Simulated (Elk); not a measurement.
## Worked example: self-consistent single point of TiAu4 (P1, 5 atoms in the cell) in Elk

Level of theory: PBEsol, all-electron FP-LAPW, Elk's shipped species files, default APW+lo basis (Elk).

Input as run:

```
tasks
  0

xctype
  22

rgkmax
  7.0

rmtscf
  0.86

stype
  0

swidth
  0.00999582

scale
  1.889726125

avec
   -3.2748300000    3.2748300000    1.9818300000
    3.2748300000   -3.2748300000    1.9818300000
    3.2748300000    3.2748300000   -1.9818300000

atoms
  2   : nspecies
  'Ti.in'   : spfname
  1   : natoms; atposl, bfcmt below
  0.0016540000  0.0083750000  0.0035100000    0.0 0.0 0.0
  'Au.in'   : spfname
  4   : natoms; atposl, bfcmt below
  0.7704300000  0.5887350000  0.3859600000    0.0 0.0 0.0
  0.2097530000  0.3931140000  0.5947150000    0.0 0.0 0.0
  0.6109360000  0.2160630000  0.8264630000    0.0 0.0 0.0
  0.4072270000  0.7937130000  0.1893520000    0.0 0.0 0.0

ngridk
  5 5 4
```

Output, abridged:

```
│ Elk code version 10.2.4 │

All units are atomic (Hartree, Bohr, etc.)

│ Ground-state run starting from atomic densities │

Lattice vectors :
  -6.188531806       6.188531806       3.745115926
   6.188531806      -6.188531806       3.745115926
   6.188531806       6.188531806      -3.745115926

Unit cell volume      :    573.7206891
Brillouin zone volume :   0.4323536141

Muffin-tin inner radius fraction :   0.1000000000E-01

Nuclei treated as point charges

Species :    1 (Ti)
 parameters loaded from : Ti.in
 name : titanium
 nuclear charge    :   -22.00000000
 electronic charge :    22.00000000
 atomic mass :    87256.20310
 muffin-tin radius :    2.064000000
 number of radial points in muffin-tin :    497
 atomic positions (lattice), magnetic fields (Cartesian) :
   1 :   0.00000000  0.00000000  0.00000000    0.00000000  0.00000000  0.00000000

Species :    2 (Au)
 parameters loaded from : Au.in
 name : gold
 nuclear charge    :   -79.00000000
 electronic charge :    79.00000000
 atomic mass :    359048.0559
 muffin-tin radius :    2.408000000
 number of radial points in muffin-tin :    697
 atomic positions (lattice), magnetic fields (Cartesian) :
   1 :   0.76877600  0.58036000  0.38245000    0.00000000  0.00000000  0.00000000
   2 :   0.20809900  0.38473900  0.59120500    0.00000000  0.00000000  0.00000000
   3 :   0.60928200  0.20768800  0.82295300    0.00000000  0.00000000  0.00000000
   4 :   0.40557300  0.78533800  0.18584200    0.00000000  0.00000000  0.00000000

Total number of atoms per unit cell :    5

Spin treatment :
 spin-unpolarised

Number of Bravais lattice symmetries :   16
Number of crystal symmetries         :    1
Crystal has no inversion symmetry
Complex Hermitian eigensolver will be used

k-point grid :      5     5     4
k-point offset :    0.000000000       0.000000000       0.000000000
k-point set is reduced with full crystal symmetry group
Total number of k-points :      100

   [... lines left out ...]
Maximum (1/2)|G+k|²                   :    4.477456485
Maximum |G| for potential and density :    12.00000000
 potential will be trimmed for |G| > 2 gkmax
Constant for pseudocharge density :    7
Radial integration step length :    4

G-vector grid sizes :     40    40    40
Number of G-vectors :    16707

Maximum angular momentum used for
 APW functions                      :    8
 outer part of muffin-tin           :    6
 inner part of muffin-tin           :    1

Total nuclear charge    :   -338.0000000
Total core charge       :    202.0000000
Total valence charge    :    136.0000000
Total excess charge     :    0.000000000
Total electronic charge :    338.0000000

Effective Wigner radius, rₛ :   0.7400000242

Number of empty states         :   20
Total number of valence states :   88
Total number of core states    :  202

Total number of local-orbitals :  137

Exchange-correlation functional :     22     0     0
 PBEsol, Phys. Rev. Lett. 100, 136406 (2008)
 gradient requirement :    1
 generalised gradient approximation (GGA)

Smearing type :    0
 Gaussian
Smearing width :   0.9995820000E-02
Effective electronic temperature (K) :    3156.430308

Mixing type :    3
 Broyden mixing, J. Phys. A: Math. Gen. 17, L317 (1984)

Kohn-Sham potential initialised from atomic data
│ Self-consistent loop started │
│ Loop number : 1 │
 total energy                :     -76943.1859345
│ Loop number : 2 │
 total energy                :     -76948.9585228
RMS change in Kohn-Sham potential (target) :   0.4373867723     (  0.1000000000E-05)
Absolute change in total energy (target)   :    5.772588316     (  0.1000000000E-03)
│ Loop number : 3 │
 total energy                :     -76952.6466338
RMS change in Kohn-Sham potential (target) :   0.4407340423     (  0.1000000000E-05)
Absolute change in total energy (target)   :    5.131258071     (  0.1000000000E-03)
│ Loop number : 4 │
 total energy                :     -76968.2445954
RMS change in Kohn-Sham potential (target) :   0.3596784558     (  0.1000000000E-05)
Absolute change in total energy (target)   :    16.88077614     (  0.1000000000E-03)
│ Loop number : 5 │
 total energy                :     -76982.8548121
RMS change in Kohn-Sham potential (target) :   0.2761632476     (  0.1000000000E-05)
Absolute change in total energy (target)   :    18.83041070     (  0.1000000000E-03)
   [... lines left out ...]
Absolute change in total energy (target)   :   0.9292605275E-02 (  0.1000000000E-03)
│ Loop number : 16 │
 total energy                :     -77023.7803431
RMS change in Kohn-Sham potential (target) :   0.1274375290E-05 (  0.1000000000E-05)
Absolute change in total energy (target)   :   0.2842533562E-02 (  0.1000000000E-03)
│ Loop number : 17 │
 total energy                :     -77023.7802143
RMS change in Kohn-Sham potential (target) :   0.5474454481E-06 (  0.1000000000E-05)
Absolute change in total energy (target)   :   0.8394270990E-03 (  0.1000000000E-03)
│ Loop number : 18 │
 total energy                :     -77023.7801690
RMS change in Kohn-Sham potential (target) :   0.1824562936E-06 (  0.1000000000E-05)
Absolute change in total energy (target)   :   0.2550697827E-03 (  0.1000000000E-03)
│ Loop number : 19 │
 total energy                :     -77023.7802042
RMS change in Kohn-Sham potential (target) :   0.2346508494E-06 (  0.1000000000E-05)
Absolute change in total energy (target)   :   0.2859474625E-04 (  0.1000000000E-03)
Convergence targets achieved

│ Loop number : 20 │

Energies :
 Fermi                       :     0.375993697199
 sum of eigenvalues          :     -47336.8284128
 electron kinetic            :      88377.8070419
 core electron kinetic       :      84773.1368000
 Coulomb                     :     -163919.316288
 Coulomb potential           :     -133762.732226
 nuclear-nuclear             :     -5872.21932560
 electron-nuclear            :     -182331.461699
 Hartree                     :      24284.3647361
 Madelung                    :     -97037.9501749
 xc potential                :     -1951.90322822
 exchange                    :     -1459.50329271
 correlation                 :     -22.7676243840
 total energy                :     -77023.7801633

Density of states at Fermi energy :    62.04985477
 (states/Hartree/unit cell)

Estimated indirect band gap :   0.1056387840E-02
 from k-point     83 to k-point     87
Estimated direct band gap   :   0.1079612127E-01
 at k-point     81

Charges :
 core                        :    202.0000000
 valence                     :    136.0000000
 interstitial                :    9.907741938
 muffin-tins (core leakage)
  species :    1 (Ti)
   atom    1                 :    19.53511548     (  0.2676791944E-07)
  species :    2 (Au)
   atom    1                 :    77.14680708     (  0.8058845654E-03)
   atom    2                 :    77.13418392     (  0.8045783816E-03)
   atom    3                 :    77.12963219     (  0.8044922541E-03)
   atom    4                 :    77.14651939     (  0.8055535969E-03)
 total in muffin-tins        :    328.0922581
 total calculated charge     :    337.9880994
 total charge                :    338.0000000
 error                       :   0.1190063486E-01

│ Self-consistent loop stopped │
```

The run converged in 20 iterations. The count includes the last loop, which Elk runs after its targets are met.

The starting cell comes from a database of computed structures (which also holds hypothetical and non-ambient phases and stackings), without a prior relaxation at this level. Its atoms were displaced at random from the sites of space group no. 87. Spin-orbit coupling is off. Spin polarisation is off. Values depend on the basis (sphere radii, cutoffs, local orbitals), which need not be converged. The log's line on a gap gives a spacing of levels on this mesh, which the program prints for metals too.

Cost on one core of a shared machine: roughly 5 min.
